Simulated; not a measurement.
# How fast states decay through LuAgTe2, part 2 of 3

Wanted: the complex bands of LuAgTe2 across its gap.

PBE DFT, plane waves, PAW files (the session's first sound run).

So far, gap on path (eV): step 2 (the bulk crystal and its band edges) 1.06.

### Step 4. Decay over the two-dimensional zone

Level of this step: PBE DFT, plane waves, PAW files; complex bands by layer matching along the plane's normal.

The listed points could miss the slowest state, so one energy near mid-gap is solved on a mesh of 12×12.

Contents of input.yaml:

```yaml
crystal:
  lattice:
    - [4.3874747677, 0.0, 0.0]
    - [2.1937373838, 3.7996646073, 0.0]
    - [0.0, 0.0, 7.39787101]
  atoms:
    - { symbol: Lu, position: [0.0, 0.0, 0.5881085] }
    - { symbol: Ag, position: [0.6666666667, 0.6666666667, 0.00419995] }
    - { symbol: Te, position: [0.3333333333, 0.3333333333, 0.8271619] }
    - { symbol: Te, position: [0.6666666667, 0.6666666667, 0.37293064] }
kpoints:
  mp_grid: { grid: [6, 6, 3] }
scf:
  occupations: { method: fixed }
hamiltonian:
  xc: pbe
output:
  eigenvalues: true
  transmission: { leads: [[0, 0]], kmesh: [12, 12], e_range: [0.53, 0.54], de: 0.05 }
```

The run is started by

```console
dft run input.yaml --threads 2 --pin off --max-ram 4096MiB --backend cpu --events-out ev --progress --plain --runs-dir out
```

Numbers of over 12 decimals in the logs are rounded to 6 here.

Log:

```text
[...]
Crystal: 4 atoms, lattice volume = 123.329 Å³
Basis set: ecut = 420 eV, 2419 PW (Γ)
Bands: 46, of which v1, the nominal top of the filled ones, is band 38 counted from 1 (37 counted from 0)
Symmetry: 6 space group operations
[...]
k-points: 17 of 108 (time reversal used)
[...]
SCF iter   1: F=—  HF=-36286.185608 eV  |F-HF|=—  |Δ(HF+E_count)|=         —  Δρ=1.21e-3  dr2=3.00e-3  ethr=1.77e-3  ⟨swp⟩=5.2  Hψ=2774  notcnv=0  defer=61
[...]
SCF iter   8: F=-36286.181405 eV  HF=-36286.181405 eV  |F-HF|=3.56e-8  |Δ(HF+E_count)|=   4.06e-7  Δρ=4.20e-6  dr2=2.81e-8  ethr=1.32e-10  ⟨swp⟩=12.9  Hψ=4612  notcnv=0
SCF 1 converged in 8 iterations: F = -36286.181405 eV  dr2 = 2.81e-8
[...]
transmission: 33 of 209 steps passed
transmission: 66 of 209 steps passed
[...]
transmission: 209 of 209 steps passed
SCF converged after 8 iterations
Free energy (F): -36286.181405 eV
[...]
Internal energy: -36286.181405 eV  (E = F + TS)
E sigma→0 (E₀):  -36286.181405 eV
Fermi energy:    9.851191 eV
[...]
--- Band table (eV; the first three rows and the last of 17) ---
  k-point 0: bands = [... 34 lower, 7.9640, 9.6103, 9.8512, 9.8512, 11.4136, 11.7217, 11.8634, 11.8634, ... 4 higher]
  k-point 1: bands = [... 34 lower, 8.1330, 8.1694, 9.5752, 9.5752, 11.6635, 11.8212, 11.8212, 12.8542, ... 4 higher]
  k-point 2: bands = [... 34 lower, 8.0024, 8.4362, 9.3742, 9.6645, 11.5057, 11.7814, 12.3446, 12.9151, ... 4 higher]
  k-point 16: bands = [... 34 lower, 7.0228, 7.7485, 8.0806, 8.2574, 11.9508, 12.1212, 12.7220, 13.3732, ... 4 higher]
--- Transmission ---
  basis      : 151 plane waves across, 11 finite elements along
  points     : 19, standing for a mesh of 12 x 12
  energies   : 1 from 0.530000 to 0.530000 eV about the Fermi level; the leads are filled to 0.546004 eV, and channels, transmission and decay are at 0.530000 eV
  crystal 0  : Te2Lu1Ag1, at the sites [0, 0], period 7.3979 Å: whole cells are its period
[...]
channels       : 0.000000e0 a spin
    conductance    : none, crystal 0 has no channel at the energies, or these end too early or step too widely for 300 K: set another output.transmission.e_range or a lower de, or, where they end at an eighth of basis.ecutwfc, a higher one
    slowest decay  : 0.1122 /Å at (0.0000, 0.0000)
```

Run time: 36 s. Hardware: 2 threads of Arm Neoverse N1, shared host; peak memory 0.59 GiB.

Numbers from this step:

```yaml
least_decay_constant_on_the_mesh: 0.1122 Å⁻¹
```

Slowest decay constant (1/Å; 0 where a channel is open) over k1 and k2. At 0.5300 eV from the Fermi level.

Ten even steps from '_' (0.112) to '@' (0.309):
```
++**####**++==++%%%%++==
##########++==**@@**==++
@@####@@%%**==++++==**%%
##**##%%@@++::::::++@@%%
++++++**++::____::++**++
++======::______::======
++++**++::____::++**++++
##%%@@++::::::++@@%%##**
@@%%**==++++==**%%@@####
##++==**@@**==++########
++==++%%%%++==++**####**
++++##@@##++++++##@@##++
```
Columns: k1 (b1) from -0.5 to 0.417; rows upwards: k2 (b2) from -0.5 to 0.417.

The least value on the mesh is 0.112 Å⁻¹ at +0.53 eV. At that energy the listed points give about 0.112 Å⁻¹ by interpolation, so the mesh holds no clearly slower state.

### Step 5. Band edges under strain, strain -0.03

This step: PBE DFT, plane waves, PAW files.

The edges again under strain -0.03, with the ions at fixed fractions.

input.yaml, as its differences from that of step 4:

```diff
@@ -4,3 +4,3 @@
     - [2.1937373838, 3.7996646073, 0.0]
-    - [0.0, 0.0, 7.39787101]
+    - [0.0, 0.0, 7.1759348797]
   atoms:
@@ -12,2 +12,3 @@
   mp_grid: { grid: [6, 6, 3] }
+  band_path: { path: [VBM, CBM], npoints: 30 }
 scf:
@@ -18,2 +19 @@
   eigenvalues: true
-  transmission: { leads: [[0, 0]], kmesh: [12, 12], e_range: [0.53, 0.54], de: 0.05 }
```

Log:

```text
[...]
Crystal: 4 atoms, lattice volume = 119.630 Å³
Basis set: ecut = 420 eV, 2333 PW (Γ)
Bands: 46, of which v1, the nominal top of the filled ones, is band 38 counted from 1 (37 counted from 0)
Symmetry: 6 space group operations
[...]
k-points: 17 of 108 (time reversal used)
[...]
SCF iter   1: F=—  HF=-36286.128564 eV  |F-HF|=—  |Δ(HF+E_count)|=         —  Δρ=1.26e-3  dr2=3.49e-3  ethr=1.77e-3  ⟨swp⟩=5.2  Hψ=2824  notcnv=0  defer=66
[...]
SCF iter   8: F=-36286.124583 eV  HF=-36286.124583 eV  |F-HF|=3.93e-8  |Δ(HF+E_count)|=   5.15e-7  Δρ=4.63e-6  dr2=3.26e-8  ethr=1.32e-10  ⟨swp⟩=13.1  Hψ=4482  notcnv=0
SCF 1 converged in 8 iterations: F = -36286.124583 eV  dr2 = 3.26e-8
[...]
NSCF: frozen V_eff on 34 k-points
[...]
SCF converged after 8 iterations
Free energy (F): -36286.124583 eV
[...]
Internal energy: -36286.124583 eV  (E = F + TS)
E sigma→0 (E₀):  -36286.124583 eV
Fermi energy:    10.304109 eV
[...]
--- Band table (eV; the first three rows and the last of 17) ---
  k-point 0: bands = [... 34 lower, 8.2642, 10.1800, 10.3041, 10.3041, 11.9651, 12.2694, 12.2785, 12.2785, ... 4 higher]
  k-point 1: bands = [... 34 lower, 8.4622, 8.7174, 9.9840, 9.9840, 12.0998, 12.2256, 12.2256, 13.3751, ... 4 higher]
  k-point 2: bands = [... 34 lower, 8.3097, 8.8791, 9.8041, 10.1969, 11.9589, 12.3564, 12.7792, 13.3793, ... 4 higher]
  k-point 16: bands = [... 34 lower, 7.3929, 8.1646, 8.5499, 8.7252, 12.5268, 12.5435, 13.2035, 13.8422, ... 4 higher]
```

It took 92 s on 2 threads; peak memory 0.41 GiB.

This step gave:

```yaml
free_energy: -36286.1246 eV
fermi_energy: 10.30 eV
gap_on_the_k_mesh: 1.097 eV
gap_on_path: 1.066 eV, by band count; negative where bands overlap
direct_gap_on_path: 1.661 eV
edge_places_on_path: 0, 0.7906 1/A along the path
```

Electronic bands along the path, in eV, zero at the Fermi level (highest filled level under fixed occupations); v1 is the highest filled band, c1 the lowest empty one:

```
  point     v4     v3     v2     v1    c1    c2    c3    c4
    VBM  -2.04  -0.12   0.00   0.00  1.66  1.97  1.97  1.97
halfway  -2.15  -2.04  -0.59  -0.32  1.52  2.24  2.65  3.21
    CBM  -2.14  -2.13  -1.08  -1.00  1.07  2.02  3.15  3.18
```

The searched edges give 1.07 eV, under the 1.10 eV of the mesh, which misses an edge.

### Step 6. Complex bands under strain, strain -0.03

This step: PBE DFT, plane waves, PAW files; complex bands by layer matching along the plane's normal.

The complex bands of the strained cell.

input.yaml, as its differences from that of step 5:

```diff
@@ -12,3 +12,2 @@
   mp_grid: { grid: [6, 6, 3] }
-  band_path: { path: [VBM, CBM], npoints: 30 }
 scf:
@@ -19 +18,6 @@
   eigenvalues: true
+  transmission:
+    leads: [[0, 0]]
+    kpoints: [[0.0, 0.0], [0.4349, 0.0]]
+    e_range: [-1.0, 2.07]
+    de: 0.06
```

Log:

```text
[...]
Crystal: 4 atoms, lattice volume = 119.630 Å³
Basis set: ecut = 420 eV, 2333 PW (Γ)
Bands: 46, of which v1, the nominal top of the filled ones, is band 38 counted from 1 (37 counted from 0)
Symmetry: 6 space group operations
[...]
k-points: 17 of 108 (time reversal used)
[...]
SCF iter   1: F=—  HF=-36286.128564 eV  |F-HF|=—  |Δ(HF+E_count)|=         —  Δρ=1.26e-3  dr2=3.49e-3  ethr=1.77e-3  ⟨swp⟩=5.2  Hψ=2824  notcnv=0  defer=66
[...]
SCF iter   8: F=-36286.124583 eV  HF=-36286.124583 eV  |F-HF|=3.93e-8  |Δ(HF+E_count)|=   5.15e-7  Δρ=4.63e-6  dr2=3.26e-8  ethr=1.32e-10  ⟨swp⟩=13.1  Hψ=4482  notcnv=0
SCF 1 converged in 8 iterations: F = -36286.124583 eV  dr2 = 3.26e-8
[...]
transmission: 10 of 20 steps passed
transmission: 20 of 20 steps passed
SCF converged after 8 iterations
Free energy (F): -36286.124583 eV
[...]
Internal energy: -36286.124583 eV  (E = F + TS)
E sigma→0 (E₀):  -36286.124583 eV
Fermi energy:    10.304109 eV
[...]
--- Band table (eV; the first three rows and the last of 17) ---
  k-point 0: bands = [... 34 lower, 8.2642, 10.1800, 10.3041, 10.3041, 11.9651, 12.2694, 12.2785, 12.2785, ... 4 higher]
  k-point 1: bands = [... 34 lower, 8.4622, 8.7174, 9.9840, 9.9840, 12.0998, 12.2256, 12.2256, 13.3751, ... 4 higher]
  k-point 2: bands = [... 34 lower, 8.3097, 8.8791, 9.8041, 10.1969, 11.9589, 12.3564, 12.7792, 13.3793, ... 4 higher]
  k-point 16: bands = [... 34 lower, 7.3929, 8.1646, 8.5499, 8.7252, 12.5268, 12.5435, 13.2035, 13.8422, ... 4 higher]
--- Transmission ---
  basis      : 151 plane waves across, 10 finite elements along
  points     : 2, as listed
[...]
crystal 0  : Te2Lu1Ag1, at the sites [0, 0], period 7.1759 Å: whole cells are its period
[...]
channels       : 0.000000e0 a spin
[...]
slowest decay  : 0.1162 /Å at (0.0000, 0.0000)
```

Wall time 44 s (2 threads); peak memory 0.5 GiB.

Numbers from this step:

- level to which the leads are filled: 0.5485 eV from the Fermi level
- decay constant at the filling level, zone centre: 0.1162 Å⁻¹
- decay constant at the filling level, slowest listed point: 0.1162 Å⁻¹

K parallel (0, 0); values up to 1.5 1/Å, a degenerate pair printed once or twice; energies at which all values exceed this have no row. The Im kz of the slowest decaying states by energy, zero at the highest filled level on the SCF mesh:

```
energy (eV)  decay 1 (Å⁻¹)  decay 2 (Å⁻¹)  decay 3 (Å⁻¹)  decay 4 (Å⁻¹)
      -1.00          0.220          0.880          0.895          0.971
      -0.88          0.209          0.867          0.889          0.969
      -0.76          0.189          0.853          0.882          0.967
      -0.64          0.159          0.839          0.875          0.965
      -0.52          0.107          0.824          0.869          0.962
      -0.40          0.809          0.862          0.959              -
      -0.28          0.794          0.854          0.956              -
      -0.16          0.779          0.847          0.953              -
      -0.04         0.0498          0.763          0.839          0.950
       0.02         0.0616          0.064          0.754          0.835
       0.08         0.0748          0.121          0.746          0.831
       0.20         0.0909          0.184          0.729          0.823
       0.32          0.102          0.225          0.711          0.814
       0.44          0.110          0.256          0.692          0.805
       0.62          0.118          0.291          0.662          0.791
       0.74          0.121          0.310          0.641          0.781
       0.86          0.122          0.327          0.618          0.770
       0.98          0.120          0.342          0.593          0.759
       1.10          0.117          0.356          0.565          0.747
       1.22          0.112          0.370          0.533          0.735
       1.34          0.103          0.385          0.496          0.721
       1.46         0.0903          0.405          0.450          0.706
       1.58         0.0667          0.386          0.436          0.690
       1.70          0.275          0.503          0.664          0.671
       1.82          0.104          0.105          0.385          0.621
       1.94         0.0358          0.344          0.621          0.686
       2.06          0.209          0.447          0.579          0.713
```

K parallel (0.4349, 0); values up to 1.5 1/Å, a degenerate pair printed once or twice; energies at which all values exceed this have no row. Im kz of the slowest decaying states against energy, zero at the highest filled level on the SCF mesh:

```
energy (eV)  decay 1 (Å⁻¹)  decay 2 (Å⁻¹)  decay 3 (Å⁻¹)  decay 4 (Å⁻¹)
     -1.000          0.142          0.299          0.763           1.23
     -0.820          0.109          0.243          0.317          0.762
     -0.580          0.156          0.318          0.334          0.763
     -0.400          0.178          0.343          0.356          0.767
     -0.220          0.193          0.350          0.384          0.778
      0.020          0.206          0.354          0.413          0.813
      0.200          0.211          0.353          0.428          0.865
      0.380          0.213          0.349          0.440          0.843
      0.620          0.210          0.336          0.451          0.753
      0.800          0.200          0.317          0.456          0.655
      0.980          0.163          0.283          0.458          0.528
      1.220          0.157          0.213          0.449          0.457
      1.400          0.189          0.262          0.454          0.454
      1.580          0.165          0.284          0.449          0.453
      1.820          0.118          0.282          0.438          0.446
      2.000         0.0366          0.268          0.427          0.438
```

At the listed wavevectors the last open channel is at -0.04 eV and the next at +1.10 eV on the grid. At +0.56 eV, the grid energy nearest the filling level (the middle of the gap on the SCF mesh), the slowest state at the listed wavevectors decays with κ = 0.116 Å⁻¹, its amplitude falling by e over 8.6 Å; the first such run, plane (001), gave 0.113 Å⁻¹ over as many of its listed wavevectors.

### Step 7. Band edges under strain, strain 0.03

This step: PBE DFT, plane waves, PAW files.

The edges again under strain +0.03, with the ions at fixed fractions.

input.yaml, as its differences from that of step 6:

```diff
@@ -4,3 +4,3 @@
     - [2.1937373838, 3.7996646073, 0.0]
-    - [0.0, 0.0, 7.1759348797]
+    - [0.0, 0.0, 7.6198071403]
   atoms:
@@ -12,2 +12,3 @@
   mp_grid: { grid: [6, 6, 3] }
+  band_path: { path: [VBM, CBM], npoints: 30 }
 scf:
@@ -18,6 +19 @@
   eigenvalues: true
-  transmission:
-    leads: [[0, 0]]
-    kpoints: [[0.0, 0.0], [0.4349, 0.0]]
-    e_range: [-1.0, 2.07]
-    de: 0.06
```

Log:

```text
[...]
Crystal: 4 atoms, lattice volume = 127.029 Å³
Basis set: ecut = 420 eV, 2527 PW (Γ)
Bands: 46, of which v1, the nominal top of the filled ones, is band 38 counted from 1 (37 counted from 0)
Symmetry: 6 space group operations
[...]
k-points: 17 of 108 (time reversal used)
[...]
SCF iter   1: F=—  HF=-36286.179189 eV  |F-HF|=—  |Δ(HF+E_count)|=         —  Δρ=1.17e-3  dr2=2.48e-3  ethr=1.77e-3  ⟨swp⟩=5.2  Hψ=2734  notcnv=0  defer=61
[...]
SCF iter   9: F=-36286.173676 eV  HF=-36286.173676 eV  |F-HF|=5.35e-8  |Δ(HF+E_count)|=   4.86e-8  Δρ=3.12e-6  dr2=1.23e-8  ethr=5.80e-11  ⟨swp⟩=4.0  Hψ=2743  notcnv=0
SCF 1 converged in 9 iterations: F = -36286.173676 eV  dr2 = 1.23e-8
[...]
SCF converged after 9 iterations
Free energy (F): -36286.173676 eV
[...]
Internal energy: -36286.173676 eV  (E = F + TS)
E sigma→0 (E₀):  -36286.173676 eV
Fermi energy:    9.431190 eV
[...]
--- Band table (eV; the first three rows and the last of 17) ---
  k-point 0: bands = [... 34 lower, 7.6861, 9.0631, 9.4312, 9.4312, 10.8139, 11.2855, 11.4744, 11.4744, ... 4 higher]
  k-point 1: bands = [... 34 lower, 7.8302, 7.8302, 9.1939, 9.1939, 11.2524, 11.4409, 11.4409, 12.3217, ... 4 higher]
  k-point 2: bands = [... 34 lower, 7.7166, 8.0249, 8.9757, 9.1546, 11.0320, 11.2772, 11.9353, 12.4687, ... 4 higher]
  k-point 16: bands = [... 34 lower, 6.6786, 7.3614, 7.6483, 7.8217, 11.3900, 11.7405, 12.2620, 12.9370, ... 4 higher]
```

Run time: 1.7 min. Hardware: 2 threads; peak memory 0.42 GiB; 3.4 min of CPU time.

Numbers from this step:

```yaml
free_energy: -36286.1737 eV
fermi_energy: 9.431 eV
gap_on_the_k_mesh: 1.083 eV
gap_on_path: 1.044 eV, by band count; negative where bands overlap
direct_gap_on_path: 1.383 eV
edge_places_on_path: 0, 0.8072 1/A along the path
```

The electronic bands at the labelled points (eV, zero at the Fermi level (highest filled level under fixed occupations); v1 is the highest filled band, c1 the lowest empty one):

```
  point     v4     v3     v2     v1    c1    c2    c3    c4
    VBM  -1.75  -0.37   0.00   0.00  1.38  1.85  2.04  2.04
halfway  -2.13  -1.76  -0.58  -0.54  1.49  2.07  2.71  3.12
    CBM  -2.09  -1.90  -1.19  -1.01  1.04  1.81  3.02  3.26
```

The searched edges give 1.04 eV, under the 1.08 eV of the mesh, which misses an edge.

Between step 5 and this run (strain 0.03) the value for the gap on path moves from 1.07 eV to 1.04 eV. That is -3.67 meV per 1 % of strain between these two points.

(Part 2 of 3 ends here.)

[Logs are printed without paths, hosts, clocks, repeated set-up lines and the standing remarks that a program may print on its own settings, such as how far it seeks lower states.]

[Hosts, paths, dates, database ids (printed as entryN), source tags and the programs' standing remarks are cut or masked in the printed files.]
